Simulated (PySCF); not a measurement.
Gas-phase reaction: 2 HOI + Cl2 → I2 + O2 + 2 HCl

Computed with PySCF and rigid-rotor harmonic-oscillator thermochemistry at 1 bar. † marks an energy on the PBE0/def2-TZVP geometry and frequencies; other levels use their own. MP2 and CCSD(T) freeze the core. Open shells (unrestricted): O2 (multiplicity 3); the rest are closed-shell singlets. B3LYP is the form with VWN-RPA correlation. I: scalar-relativistic def2 core potential, no spin-orbit coupling. MP2 isn't extrapolated to the basis-set limit; its ΔH°(298 K) is -111.2 kJ in def2-SVP and -16.8 kJ in def2-TZVPP. CCSD(T) isn't extrapolated to the basis-set limit; its ΔH°(298 K) is -109.2 kJ in def2-SVP and -21.6 kJ in def2-TZVPP. The harmonic model lacks anharmonicity and excited electronic states, which grow with temperature; levels with a mode under 35 cm⁻¹ are left out.

ΔH° and ΔS° at 298 K: B3LYP/def2-TZVP† -31 kJ, 107 J/K; BLYP/def2-TZVP† -23 kJ, 107 J/K; CCSD(T)/def2-TZVPP† -22 kJ, 107 J/K; MP2/def2-TZVPP† -17 kJ, 107 J/K; PBE0/def2-TZVP -42 kJ, 107 J/K.

Task: With the heat capacities included, give log10 K (1 bar) at 500, 600, 1000, 1800, 2000 K from B3LYP/def2-TZVP†, BLYP/def2-TZVP†, CCSD(T)/def2-TZVPP†, MP2/def2-TZVPP†, PBE0/def2-TZVP.

Result: 
```json
[
 {"T (K)": "500", "B3LYP/def2-TZVP†": "8.9", "BLYP/def2-TZVP†": "8.0", "CCSD(T)/def2-TZVPP†": "7.9", "MP2/def2-TZVPP†": "7.4", "PBE0/def2-TZVP": "10.0"},
 {"T (K)": "600", "B3LYP/def2-TZVP†": "8.4", "BLYP/def2-TZVP†": "7.7", "CCSD(T)/def2-TZVPP†": "7.5", "MP2/def2-TZVPP†": "7.1", "PBE0/def2-TZVP": "9.3"},
 {"T (K)": "1000", "B3LYP/def2-TZVP†": "7.3", "BLYP/def2-TZVP†": "6.9", "CCSD(T)/def2-TZVPP†": "6.8", "MP2/def2-TZVPP†": "6.6", "PBE0/def2-TZVP": "7.9"},
 {"T (K)": "1800", "B3LYP/def2-TZVP†": "6.7", "BLYP/def2-TZVP†": "6.4", "CCSD(T)/def2-TZVPP†": "6.4", "MP2/def2-TZVPP†": "6.2", "PBE0/def2-TZVP": "7.0"},
 {"T (K)": "2000", "B3LYP/def2-TZVP†": "6.6", "BLYP/def2-TZVP†": "6.4", "CCSD(T)/def2-TZVPP†": "6.3", "MP2/def2-TZVPP†": "6.2", "PBE0/def2-TZVP": "6.8"}
]
```
